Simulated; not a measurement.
## 1T-PdSeTe monolayer in a perpendicular field

Wanted: the out-of-plane response of the 1T-PdSeTe monolayer. A positive field points along +c.

Method: plane-wave DFT, PBE-D3(BJ), built-in PAW.

**1. Starting point**

The cell holds 3 atoms: 1 Te, 1 Pd and 1 Se. Its edges and angles: a = 3.880 Å, b = 3.880 Å, c = 35.961 Å, α = 90.0°, β = 90.0°, γ = 120.0°. Vacuum lies along c.

**2. Relaxation**

The starting cell is a guess, so the in-plane lattice and the atoms are relaxed first, with the slab cut off from its images along the normal.

Contents of input.yaml:

```yaml
crystal:
  lattice:
    - [3.88, 0.0, 0.0]
    - [-1.94, 3.3601785667, 0.0]
    - [0.0, 0.0, 35.9605597243]
  atoms:
    - { symbol: Te, position: [0.6666666667, 0.3333333333, 0.4657880781] }
    - { symbol: Pd, position: [0.0, 0.0, 0.5052098081] }
    - { symbol: Se, position: [0.3333333333, 0.6666666667, 0.5342119219] }
  periodic: [true, true, false]
kpoints:
  mp_grid: { grid: [12, 12, 1] }
hamiltonian:
  xc: pbe
  dispersion: d3bj
scf:
  occupations: { method: fermi_dirac, width: 0.05 }
  convergence: { dr2_threshold: 1.0e-09 }
relax:
  f_tol: 0.004
  max_steps: 90
  cell: {}
output:
  write_potential: true
  write_density: true
  volumetric_format: npy
```

On the command line:

```sh
dft run input.yaml --threads 2 --pin off --max-ram 3072MiB --backend cpu --events-out ev --progress --plain --runs-dir out
```

Numbers of over 12 decimals in the logs are rounded to 6 here.

Log:

```text
Warning: relax.cell: scf.convergence.dr2_threshold = 1e-9 eV is looser than the 1.93217363901e-10 eV advised for a relaxation that steers and ends on the stress (1e-10 eV for each atom of the cell: 3, times the square of relax.cell.stress_2d_tol = 0.05 N/m over 12.5 Å (the atoms' height at the walk's start and 5 Å past either face), 4.013e-2 GPa, over a crystal's default 0.05). What an SCF threshold leaves in a stress goes as its square root, and in the free energy as the threshold itself, and one threshold admits the most on a small cell: [figures from the program's tests cut] Set scf.convergence.dr2_threshold to 1.93217363901e-10 eV or tighter. [rest of the remark cut]
Engine: dft, aarch64-unknown-linux-gnu
Pseudopotentials: kind: paw
Pseudopotential: Te, paw, valence charge 16, recommended cutoff 420 eV (normal), Te.paw
Pseudopotential: Pd, paw, valence charge 18, recommended cutoff 420 eV (normal), Pd.paw
Pseudopotential: Se, paw, valence charge 16, recommended cutoff 420 eV (normal), Se.paw
Functional definition: PBE
  parameter kappa = 0.804
  parameter beta = 0.066725
  exchange = pbe_x(kappa = kappa, mu = beta*pi^2/3)
  correlation = pbe_c(beta = beta)
Crystal: 3 atoms, lattice volume = 468.836 Å³
Basis set: ecut = 420 eV, 9289 PW (Γ), exchange–correlation on 54×54×486 points (8 copies of the dense FFT grid, shifted against one another)
Bands: 30, of which v1, the nominal top of the filled ones, is band 25 counted from 1 (24 counted from 0)
Symmetry: 6 space group operations
Space group: P3m1 (ITA 156), of the structure as read, at distance tolerance 7.8e-5 Å
k-points: 19 of 144 (time reversal used)
Non-local potential: Te, projectors of the file, l = 0: 2, l = 1: 2, l = 2: 2, l = 3: 2
Non-local potential: Pd, projectors of the file, l = 0: 2, l = 1: 2, l = 2: 2, l = 3: 1
Non-local potential: Se, projectors of the file, l = 0: 2, l = 1: 2, l = 2: 3, l = 3: 1
PAW form: soft (Blöchl's): semilocal exchange-correlation on the pseudo side does not see the compensation charge
PAW one-centre angular grid: Te, 590 points (default); XC on 64 Gauss nodes
PAW one-centre angular grid: Pd, 590 points (default); XC on 64 Gauss nodes
PAW one-centre angular grid: Se, 590 points (default); XC on 64 Gauss nodes
Initial density: superposition of atomic densities (neutral atoms: chi_scale 0, normalization atom), corrected by the library's trained network
Initial wavefunctions: pseudopotential atomic-orbital guess
Functional: x = pbe(κ = 0.804, μ = 0.219515), c = pbe(β = 0.066725)
SCF iter   1: F=—  HF=-19423.293972 eV  |F-HF|=—  |Δ(HF+E_count)|=         —  Δρ=1.76e-3  dr2=7.38e-2  ethr=1.77e-3  ⟨swp⟩=17.2  Hψ=4319  notcnv=0
preconditioner: auto → LDOS  [insulator: Δε(μ)=0.390 eV  Ē_g=8.770 eV  σ=0.050 eV  W_gap=0.96  n_scr=38 (ndim 8)  ℏωp=8.0 eV  f_vac=0.821  D(μ)=0.11/eV (n_scr^D=2)  ε∞_Penn≈1.8  β→1.0]
SCF iter   2: F=—  HF=-19423.300638 eV  |F-HF|=—  |Δ(HF+E_count)|=   6.67e-3  Δρ=2.50e-3  dr2=1.82e-1  ethr=1.48e-4  ⟨swp⟩=5.8  Hψ=1747  notcnv=0  defer=1
SCF iter   3: F=—  HF=-19423.284279 eV  |F-HF|=—  |Δ(HF+E_count)|=   1.64e-2  Δρ=4.97e-4  dr2=6.08e-3  ethr=1.48e-4  ⟨swp⟩=4.3  Hψ=1141  notcnv=0  defer=1
SCF iter   4: F=—  HF=-19423.283566 eV  |F-HF|=—  |Δ(HF+E_count)|=   7.12e-4  Δρ=1.52e-4  dr2=1.92e-4  ethr=1.22e-5  ⟨swp⟩=2.1  Hψ=824  notcnv=0  defer=1
SCF iter   5: F=—  HF=-19423.283548 eV  |F-HF|=—  |Δ(HF+E_count)|=   1.88e-5  Δρ=4.19e-5  dr2=1.56e-5  ethr=3.83e-7  ⟨swp⟩=3.1  Hψ=1004  notcnv=0  defer=1
SCF iter   6: F=—  HF=-19423.283540 eV  |F-HF|=—  |Δ(HF+E_count)|=   7.81e-6  Δρ=1.70e-5  dr2=2.72e-6  ethr=3.12e-8  ⟨swp⟩=3.5  Hψ=1160  notcnv=0  defer=1
SCF iter   7: F=—  HF=-19423.283664 eV  |F-HF|=—  |Δ(HF+E_count)|=   1.24e-4  Δρ=3.61e-6  dr2=6.41e-8  ethr=5.44e-9  ⟨swp⟩=2.9  Hψ=888  notcnv=0  defer=1
SCF iter   8: F=—  HF=-19423.283664 eV  |F-HF|=—  |Δ(HF+E_count)|=   1.79e-7  Δρ=9.77e-7  dr2=6.87e-9  ethr=1.28e-10  ⟨swp⟩=3.5  Hψ=1273  notcnv=0  defer=1
SCF iter   9: F=-19423.283664 eV  HF=-19423.283664 eV  |F-HF|=3.94e-9  |Δ(HF+E_count)|=   2.27e-8  Δρ=3.28e-7  dr2=7.26e-10  ethr=2.00e-12  ⟨swp⟩=12.5  Hψ=4280  notcnv=0
SCF 1 converged in 9 iterations: F = -19423.283664 eV  dr2 = 7.26e-10
  greatest PAW one-centre occupation: 1.000 electrons in one spin orbital (limit 2), on the Se atom at site 2 (counted from 0), in its partial waves of l = 2
relax step   1: F+E_penalty+E_count = -19423.28366448 eV  Δ(F+E_penalty+E_count) = +0.000e0 eV  max|allowed force component| = 1.752e0 eV/Å  Δτ_max = 0.0000 Å  P = +2.222 N/m  Ω = 468.836 Å³  fix = [c, alpha, beta]  reactions: c +0.000 N/m  (9 SCF iters, accepted)
Crystal: 3 atoms, lattice volume = 466.760 Å³
Basis set: ecut = 420 eV, 9193 PW (Γ), exchange–correlation on 54×54×486 points (8 copies of the dense FFT grid, shifted against one another)
Initial density: handed on by an earlier stage of this run
Initial wavefunctions: those handed on with the density
iter 1 solved again at ethr=1.65e-4 eV; its pass at ethr=3.10e-3 eV (dr2=8.24e-2 eV) is discarded
SCF iter   1: F=—  HF=-19423.478073 eV  |F-HF|=—  |Δ(HF+E_count)|=         —  Δρ=6.46e-3  dr2=8.21e-2  ethr=1.65e-4  ⟨swp⟩=2.2  Hψ=3802  notcnv=0
preconditioner: auto → Resta (q_TF=auto, 1.880 Å⁻¹)  ε∞=1.9  [insulator: Δε(μ)=0.434 eV  Ē_g=8.440 eV  σ=0.050 eV  W_gap=0.97  n_scr=26 (ndim 8)  ℏωp=8.1 eV  f_vac=0.812  D(μ)=0.06/eV (n_scr^D=0)  ε∞_Penn≈1.9  vacuum switching on, ρ_ref=5.2e-3 e/Å³]
SCF iter   2: F=—  HF=-19423.471644 eV  |F-HF|=—  |Δ(HF+E_count)|=   6.43e-3  Δρ=3.59e-3  dr2=1.18e-1  ethr=1.64e-4  ⟨swp⟩=3.5  Hψ=1117  notcnv=0
preconditioner: auto → LDOS  [insulator: Δε(μ)=0.365 eV  Ē_g=8.445 eV  σ=0.050 eV  W_gap=0.94  n_scr=26 (ndim 8)  ℏωp=8.1 eV  f_vac=0.812  D(μ)=0.11/eV (n_scr^D=2)  ε∞_Penn≈1.9  β→1.0]
SCF iter   3: F=—  HF=-19423.467363 eV  |F-HF|=—  |Δ(HF+E_count)|=   4.28e-3  Δρ=1.47e-3  dr2=3.82e-2  ethr=1.64e-4  ⟨swp⟩=3.6  Hψ=940  notcnv=0
SCF iter   4: F=—  HF=-19423.464968 eV  |F-HF|=—  |Δ(HF+E_count)|=   2.39e-3  Δρ=6.25e-4  dr2=5.10e-3  ethr=7.64e-5  ⟨swp⟩=2.3  Hψ=954  notcnv=0  defer=1
SCF iter   5: F=—  HF=-19423.464509 eV  |F-HF|=—  |Δ(HF+E_count)|=   4.59e-4  Δρ=1.41e-4  dr2=6.38e-4  ethr=1.02e-5  ⟨swp⟩=2.1  Hψ=786  notcnv=0  defer=1
SCF iter   6: F=—  HF=-19423.464453 eV  |F-HF|=—  |Δ(HF+E_count)|=   5.60e-5  Δρ=5.02e-5  dr2=1.53e-5  ethr=1.28e-6  ⟨swp⟩=2.1  Hψ=812  notcnv=0  defer=1
SCF iter   7: F=—  HF=-19423.464450 eV  |F-HF|=—  |Δ(HF+E_count)|=   3.67e-6  Δρ=8.55e-6  dr2=2.16e-7  ethr=3.06e-8  ⟨swp⟩=3.1  Hψ=997  notcnv=0  defer=1
[...]
preconditioner: auto → Resta (q_TF=auto, 1.883 Å⁻¹)  ε∞=1.9  [insulator: Δε(μ)=0.464 eV  Ē_g=8.558 eV  σ=0.050 eV  W_gap=0.97  n_scr=26 (ndim 8)  ℏωp=8.1 eV  f_vac=0.814  D(μ)=0.04/eV (n_scr^D=0)  ε∞_Penn≈1.9  vacuum switching on, ρ_ref=5.3e-3 e/Å³]
SCF iter   2: F=—  HF=-19423.484198 eV  |F-HF|=—  |Δ(HF+E_count)|=   4.19e-4  Δρ=1.02e-3  dr2=6.91e-3  ethr=8.27e-6  ⟨swp⟩=3.4  Hψ=1134  notcnv=0
SCF iter   3: F=—  HF=-19423.483218 eV  |F-HF|=—  |Δ(HF+E_count)|=   9.80e-4  Δρ=2.94e-4  dr2=1.78e-4  ethr=8.27e-6  ⟨swp⟩=2.4  Hψ=795  notcnv=0
SCF iter   4: F=—  HF=-19423.483272 eV  |F-HF|=—  |Δ(HF+E_count)|=   5.46e-5  Δρ=1.40e-4  dr2=8.14e-4  ethr=3.56e-7  ⟨swp⟩=3.8  Hψ=1259  notcnv=0
SCF iter   5: F=—  HF=-19423.483229 eV  |F-HF|=—  |Δ(HF+E_count)|=   4.29e-5  Δρ=7.94e-5  dr2=1.23e-4  ethr=3.56e-7  ⟨swp⟩=2.7  Hψ=810  notcnv=0
SCF iter   6: F=—  HF=-19423.483219 eV  |F-HF|=—  |Δ(HF+E_count)|=   1.06e-5  Δρ=1.64e-5  dr2=2.71e-6  ethr=2.46e-7  ⟨swp⟩=1.8  Hψ=689  notcnv=0
SCF iter   7: F=—  HF=-19423.483342 eV  |F-HF|=—  |Δ(HF+E_count)|=   1.23e-4  Δρ=6.54e-6  dr2=2.83e-7  ethr=5.43e-9  ⟨swp⟩=3.3  Hψ=1058  notcnv=0
SCF iter   8: F=—  HF=-19423.483342 eV  |F-HF|=—  |Δ(HF+E_count)|=   1.30e-8  Δρ=1.26e-6  dr2=7.53e-9  ethr=5.65e-10  ⟨swp⟩=2.7  Hψ=879  notcnv=0
SCF iter   9: F=-19423.483342 eV  HF=-19423.483342 eV  |F-HF|=9.28e-10  |Δ(HF+E_count)|=   7.27e-9  Δρ=2.70e-7  dr2=2.74e-10  ethr=2.00e-12  ⟨swp⟩=9.5  Hψ=4640  notcnv=0
SCF 3 converged in 9 iterations: F = -19423.483342 eV  dr2 = 2.74e-10
relax step   3: F+E_penalty+E_count = -19423.48334162 eV  Δ(F+E_penalty+E_count) = -1.877e-2 eV  max|allowed force component| = 9.374e-2 eV/Å  Δτ_max = 0.0295 Å  P = -0.403 N/m  Ω = 462.344 Å³  energy of the carried Pulay correction = +2.163e-4 eV  fix = [c, alpha, beta]  reactions: c +0.000 N/m  (9 SCF iters, accepted)
[...]
relax step   4: F+E_penalty+E_count = -19423.48542751 eV  Δ(F+E_penalty+E_count) = -2.086e-3 eV  max|allowed force component| = 2.535e-2 eV/Å  Δτ_max = 0.0079 Å  P = -0.096 N/m  Ω = 458.843 Å³  energy of the carried Pulay correction = +3.342e-4 eV  fix = [c, alpha, beta]  reactions: c -0.000 N/m  (9 SCF iters, accepted)
[...]
relax step   5: F+E_penalty+E_count = -19423.48581825 eV  Δ(F+E_penalty+E_count) = -3.907e-4 eV  max|allowed force component| = 7.526e-3 eV/Å  Δτ_max = 0.0073 Å  P = -0.000 N/m  Ω = 456.835 Å³  energy of the carried Pulay correction = +4.022e-4 eV  fix = [c, alpha, beta]  reactions: c -0.000 N/m  (7 SCF iters, accepted)
[...]
relax step   6: F+E_penalty+E_count = -19423.48582939 eV  Δ(F+E_penalty+E_count) = -1.114e-5 eV  max|allowed force component| = 1.322e-3 eV/Å  Δτ_max = 0.0011 Å  P = -0.000 N/m  Ω = 456.664 Å³  energy of the carried Pulay correction = +4.080e-4 eV  fix = [c, alpha, beta]  reactions: c -0.000 N/m  (6 SCF iters, accepted)
Initial wavefunctions: pseudopotential atomic-orbital guess (no wavefunctions were taken with the density)
iter 1 solved again at ethr=1.88e-6 eV; its pass at ethr=3.10e-3 eV (dr2=9.42e-4 eV) is discarded
SCF iter   1: F=—  HF=-19423.485306 eV  |F-HF|=—  |Δ(HF+E_count)|=         —  Δρ=1.63e-5  dr2=2.11e-7  ethr=1.88e-6  ⟨swp⟩=5.0  Hψ=5992  notcnv=0
eigensolver tolerance schedule: the retry pair's looser diagonalisation over-reported the residual by 4466.00 of it (diagonalisation noise at an unbounded share of the residual, at the tolerance the schedule requests for it); recorded, not acted on — ethr = c·dr2/N_el stays at c = 1.0e-1
preconditioner: auto → LDOS  [insulator: Δε(μ)=0.376 eV  Ē_g=8.596 eV  σ=0.050 eV  W_gap=0.94  n_scr=20 (ndim 8)  ℏωp=8.2 eV  f_vac=0.813  D(μ)=0.09/eV (n_scr^D=2)  ε∞_Penn≈1.9  β→1.0]
SCF iter   2: F=—  HF=-19423.485427 eV  |F-HF|=—  |Δ(HF+E_count)|=   1.21e-4  Δρ=5.86e-6  dr2=1.59e-7  ethr=4.22e-10  ⟨swp⟩=5.0  Hψ=1902  notcnv=0
SCF iter   3: F=—  HF=-19423.485427 eV  |F-HF|=—  |Δ(HF+E_count)|=   2.28e-8  Δρ=4.66e-6  dr2=1.68e-7  ethr=3.19e-10  ⟨swp⟩=2.8  Hψ=1100  notcnv=0
SCF iter   4: F=—  HF=-19423.485427 eV  |F-HF|=—  |Δ(HF+E_count)|=   3.75e-8  Δρ=1.68e-6  dr2=1.88e-8  ethr=3.19e-10  ⟨swp⟩=1.9  Hψ=725  notcnv=0
SCF iter   5: F=—  HF=-19423.485427 eV  |F-HF|=—  |Δ(HF+E_count)|=   3.59e-9  Δρ=4.96e-7  dr2=1.94e-9  ethr=3.76e-11  ⟨swp⟩=3.2  Hψ=1117  notcnv=0
SCF iter   6: F=-19423.485427 eV  HF=-19423.485427 eV  |F-HF|=7.64e-11  |Δ(HF+E_count)|=   1.33e-9  Δρ=1.04e-7  dr2=1.09e-10  ethr=2.00e-12  ⟨swp⟩=17.7  Hψ=4410  notcnv=0
SCF 7 converged in 6 iterations: F = -19423.485427 eV  dr2 = 1.09e-10
relax step   7: F+E_penalty+E_count = -19423.48542746 eV  Δ(F+E_penalty+E_count) = +4.019e-4 eV  max|allowed force component| = 1.269e-3 eV/Å  Δτ_max = 0.0000 Å  P = +0.000 N/m  Ω = 456.664 Å³  fix = [c, alpha, beta]  reactions: c +0.000 N/m  stress off target by 3.01e-4 N/m on what of the cell is left free  SCF on the basis re-selected at this cell (its energy is not comparable with the rows above)  (6 SCF iters)
basis re-selected at this cell: Δ(F+E_penalty+E_count) = +4.019e-4 eV, ΔP = +0.001 N/m vs the last step (what re-selecting the basis moved, of the pressure what is left beyond the Pulay correction that the steps carried, after the strain that the cell walked since its last selection, with what the two solves' SCF thresholds leave and, on support functions, any second-order correction that the steps lacked; it is no m [...]
SCF converged after 6 iterations
Free energy (F): -19423.485427 eV
Harris-Foulkes:  -19423.485427 eV  (|F-HF|=7.64e-11)
Internal energy: -19423.484142 eV  (E = F + TS)
E sigma→0 (E₀):  -19423.484785 eV
Entropy (-TS):   -0.001285 eV (-0.428 meV/atom)
Fermi energy:    -4.805168 eV
--- Per-component energies (eV) ---
  E_band       = -1677.095239
  E_kinetic    = 811.021251
  E_local      = -141539.958184  (includes V_loc(G=0)·N_el)
  E_nonlocal   = -689.305201
  E_hartree    = 70322.561688
  E_xc         = -396.688228
  E_vxc        = -413.283403  (∫ρ·V_xc dr)
  E_paw        = -10323.879572  (= ΣΔE_a)
  E_vpaw       = -490.693502  (= ΣTr[D̂ρ^β])
  E_aug_tail   = -0.000583  (compensation charges beyond the density's cutoff)
  E_ewald      = 62393.688827
  E_disp       = -0.924141  (pairwise vdW)
  E_smearing   = -0.001285  (= −TS)
  E_closure    = -0.000000  (closes the sum)
  Σ components = -19423.485427   (vs F -19423.485427, Δ=0.00e0)
--- Forces (eV/Å), atoms counted from 1 ---
  atom   1  Te    -0.00000000     0.00000000    -0.00045303
  atom   2  Pd    -0.00000000    -0.00000000     0.00126787
  atom   3  Se    -0.00000000    -0.00000000    -0.00081714
  max |Σ_I F_I| component: 2.30e-6 eV/Å
--- 2D stress c σ (N/m, compression-positive) ---
        0.000301       0.000000       0.000000
        0.000000       0.000301       0.000000
        0.000000       0.000000       0.000000
  P = ½ c Tr σ = 0.0003 N/m
--- Band table (eV; the first three rows and the last of 19) ---
  k-point 0: bands = [... 21 lower, -6.9221, -5.7374, -4.9570, -4.9570, -2.9530, -2.9530, -1.1202, -0.2745, ... 1 higher]
  k-point 1: bands = [... 21 lower, -6.9850, -5.6585, -5.2255, -5.0236, -3.4197, -3.0440, -0.9637, -0.1272, ... 1 higher]
  k-point 2: bands = [... 21 lower, -7.2094, -5.8536, -5.3587, -5.2548, -4.2662, -3.2065, -0.6245, 0.1920, ... 1 higher]
  k-point 18: bands = [... 21 lower, -8.1303, -7.3945, -6.8461, -6.7022, -4.5694, -3.8782, 0.5219, 1.6017, ... 1 higher]
  the weakly bound empty levels are not read free of the cell's end (no_gap_told)
--- Relaxed structure (6 steps of the walk, 6 accepted, 1 SCFs on fresh bases) ---
  F+E_penalty+E_count = -19423.48542746 eV   max|allowed force component| = 1.269e-3 eV/Å   (the final SCF, on the basis selected at the relaxed cell)
  cell:  # Å, volume = 456.6645 Å³
    - [3.829306, 0, 0]
    - [-1.914653, 3.316276, 0]
    - [0, 0, 35.9605597243]
  atoms:
    - { symbol: Te, position: [0.666667, 0.333333, 0.463003] }
    - { symbol: Pd, position: [0, 0, 0.503117] }
    - { symbol: Se, position: [0.333333, 0.666667, 0.539090] }
```

It took 92 s on 2 threads of Arm Neoverse V1, shared host; peak memory 0.76 GiB; 3 min of CPU time.

The steps of the relaxation:

```
step  energy less that of the first step (eV)  largest force component (eV/Å)  volume (Å³)
   1                                   0.0000                          1.7522       468.84
   2                                  -0.1809                          0.3796       466.76
   3                                  -0.1997                          0.0937       462.34
   4                                  -0.2018                          0.0253       458.84
   5                                  -0.2022                          0.0075       456.84
   6                                  -0.2022                          0.0013       456.66
  7*                                  -0.2018                          0.0013       456.66
```

Relaxation steps marked * repeat the geometry before them on a plane-wave basis chosen anew for their cell, so energy and pressure can jump there.

The run keeps the 6 symmetry operations that it works with, so distortions that break them were not tested.

```
cell as run  before  after  change
      a (Å)   3.880  3.829  -1.3 %
      b (Å)   3.880  3.829  -1.3 %
```

The atoms that moved most (Å, along periodic axes as changes of fractional coordinates times the final cell, across vacuum about the mean position):

```
atom     dx     dy      dz  length
 Se3  0.000  0.000   0.175   0.175
 Te1  0.000  0.000  -0.100   0.100
 Pd2  0.000  0.000  -0.075   0.075
```

The relaxed structure:

```xyz
3
Lattice="3.8293 0.0000 0.0000 -1.9147 3.3163 0.0000 0.0000 0.0000 35.9606" Properties=species:S:1:pos:R:3
Te    1.9147    1.1054   16.6498
Pd    0.0000    0.0000   18.0924
Se    0.0000    2.2109   19.3860
```

This step gave:

| Item | Value |
| --- | --- |
| energy at zero smearing | -19423.4848 eV |

The lattice constant a goes from 3.880 to 3.829 Å.

(Continued in part 2 of 2.)

[Logs are printed without paths, hosts, clocks, repeated set-up lines and the standing remarks that a program may print on its own settings, such as how far it seeks lower states.]

[Hosts, paths, dates, database ids (printed as entryN), source tags and the programs' standing remarks are cut or masked in the printed files.]

[Maps of the electrostatic potential energy from the program leave out the sawtooth potential of an applied field or a dipole correction, so their vacuum need not be flat; planar profiles and work functions include it.]
